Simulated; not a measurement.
Band structure of Sr₄N₃ (P1, 7 atoms in the cell).

```xyz
7
Lattice="3.3438 -1.9244 0.0000 3.3438 1.9244 0.0000 -2.5959 0.0000 13.0741" Properties=species:S:1:pos:R:3 pbc="T T T"
Sr     3.1666     0.0104     4.9356
Sr     0.9497    -0.0335     8.1649
Sr     5.4310    -0.0008     2.1311
Sr    -1.2331     0.0231    11.0288
N      0.8811     0.0109     3.1888
N      3.1799    -0.0005     9.8203
N     -1.3981    -0.0096     6.4899
```

Level of theory: PBEsol, PAW files made with PBE (plane waves).

Settings: basis.ecutwfc = 30.9 Ry; kpoints.mp_grid.grid = 5 5 2; hamiltonian.xc = pbesol; hamiltonian.pseudopotentials = {kind: paw} (the program's default PAW files); scf.occupations.method = gaussian; scf.occupations.width = 0.0073 Ry; kpoints.band_path.npoints = 8.

The starting cell comes from a database of computed structures (which also holds hypothetical and non-ambient phases and stackings), without a prior relaxation at this level. Its atoms were displaced at random from the sites of space group no. 12.

Levels in eV from the Fermi level, bands 24 to 31:
```
point     24     25     26     27     28    29    30    31
-----  -----  -----  -----  -----  -----  ----  ----  ----
Γ      -0.57  -0.51  -0.49  -0.30   0.14  0.15  2.88  3.64
Y      -0.48  -0.30  -0.24  -0.14   0.11  1.04  2.08  2.46
F      -0.48  -0.30  -0.25  -0.14   0.11  1.04  2.08  2.47
L      -0.47  -0.28  -0.26  -0.15   0.11  1.04  2.06  2.56
I      -0.51  -0.45  -0.37  -0.33  -0.25  1.62  2.21  2.50
```

Bands cross the Fermi level along this path, so the cell is metallic at this level.

Keys are those of the program.
